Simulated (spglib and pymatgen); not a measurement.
Zr2Ir structure problem

An unreduced description of a crystal follows.

```xyz
12
Lattice="9.7527 -3.2509 -2.8968 3.2509 3.2509 -8.6905 -3.2509 3.2509 2.8968" Properties=species:S:1:pos:R:3 pbc="T T T"
Ir     9.6462     1.2049    -9.7991
Ir     3.1445     1.2049    -1.1086
Ir     3.1445     1.2049    -4.0054
Ir     9.6462     1.2049    -6.9022
Zr     8.5152    -0.9149    -5.4539
Zr     1.0247     2.3360     0.3398
Zr     2.0134     3.3247    -2.5570
Zr     4.2756     3.3247    -5.4539
Zr     7.5265     0.0738    -2.5570
Zr     5.2643     2.3360    -8.3507
Zr     7.5265     2.3360    -5.4539
Zr     8.5152     3.3247    -8.3507
```

Task: What is the symmetry of this crystal? Give space group, standard cell and sites.

Result: Tetragonal, point group 4/mmm, Pearson symbol tI12; the primitive cell holds 6 atoms. Sites, in one of the equivalent choices of origin:

Space group I4/mcm (No. 140); a = b = 6.502 Å, c = 5.794 Å, α = β = γ = 90.00°

```csv
atom,site,symmetry,x,y,z
Zr,8h,m.2m,0.3260,0.1740,0.0000
Ir,4a,422,0.0000,0.0000,0.2500
```

The structure is the DFT-relaxed one (GGA, GGA+U or r2SCAN) of Materials Project entry mp-1077297. Worked out with spglib and pymatgen to 0.01 Å.
